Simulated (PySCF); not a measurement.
C2H3ClO2Si. Atoms are numbered in the order given.

```xyz
9

Cl     2.0250    -0.4504     0.0000
Si     0.2908     0.6566     0.0000
O     -0.7485     0.2051     1.2483
C     -1.8360    -0.4311     0.6708
C     -1.8360    -0.4311    -0.6708
O     -0.7485     0.2051    -1.2483
H      0.6490     2.0822     0.0000
H     -2.5690    -0.8636     1.3494
H     -2.5690    -0.8636    -1.3494
```

Geometry optimised at B3LYP-D3(BJ)/def2-SVP. The structure was generated by enumeration, and PubChem lists no compound with its InChIKey, so it may never have been made.

The numbers are results of PBE0/pcSseg-1 (PySCF), not measurements.

GIAO shieldings, no solvent; atoms alike by connectivity are averaged. δ = σ(ref) − σ: ³⁵Cl against HCl (σ = 945.9 ppm); ²⁹Si against TMS (σ = 352.7 ppm); ¹⁷O against H2O (σ = 334.2 ppm); ¹³C against TMS (σ = 186.3 ppm); ¹H against TMS (σ = 31.56 ppm), references at their B3LYP-D3(BJ)/def2-TZVP geometries, non-relativistic (without spin–orbit terms, shifts of atoms bonded to Cl or Br come out too high).

Computed chemical shifts:
```
nucleus   atoms  count  δ (ppm)
-------  ------  -----  -------
³⁵Cl        Cl1      1    124.6
²⁹Si        Si2      1     -1.0
¹⁷O      O3, O6      2    136.0
¹³C      C4, C5      2    141.9
¹H       H8, H9      2     7.08
¹H           H7      1     6.07
```
